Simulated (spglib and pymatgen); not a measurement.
This cell was written in a non-standard basis with a shifted origin.

```
CELL_PARAMETERS angstrom
     -6.01347    -2.54568     4.82933
     -2.55644    -0.84987    -7.66206
      0.21410    -7.65664     5.85898
ATOMIC_POSITIONS crystal
  Cl 0.38481 0.62605 0.68842
  Cl 0.47287 0.78681 0.07427
  Cl 0.15772 0.16388 0.53160
  Cl 0.61970 0.08338 0.83060
  Cl 0.00120 0.85314 0.76668
  Cl 0.22629 0.32705 0.92744
  Cl 0.85237 0.54779 0.99377
  Cl 0.77411 0.39097 0.60986
  Cl 0.68605 0.23021 0.22401
  Cl 0.30655 0.46923 0.30451
  Cl 0.93263 0.68997 0.37084
  Cl 0.53922 0.93364 0.46768
  Sc 0.87538 0.03562 0.45475
  Sc 0.28354 0.98140 0.84353
  Sc 0.35796 0.11004 0.17625
  Sc 0.80096 0.90698 0.12203
  Sc 0.07946 0.50851 0.64914
  Sc 0.15388 0.70290 0.04761
  Sc 0.00504 0.31412 0.25067
```

Task: Determine the space group and list the independent atoms.

Result: Trigonal, point group -3, Pearson symbol hR19; the primitive cell holds 19 atoms. Sites, in one of the equivalent choices of origin:

Space group R-3, hexagonal axes (No. 148); a = b = 13.0714 Å, c = 9.0055 Å, α = β = 90.00°, γ = 120.00°

| atom | site | symmetry | x | y | z |
|---|---|---|---|---|---|
| Sc | 3b | -3. | 0.0000 | 0.0000 | 0.5000 |
| Sc | 18f | 1 | 0.1609 | 0.1176 | 0.1448 |
| Cl | 18f | 1 | 0.0496 | 0.1775 | 0.3329 |
| Cl | 18f | 1 | 0.3112 | 0.0822 | 0.0073 |

Coordinates from mp-23186 of the Materials Project (computed, not measured). Analysis: spglib and pymatgen, 0.01 Å.
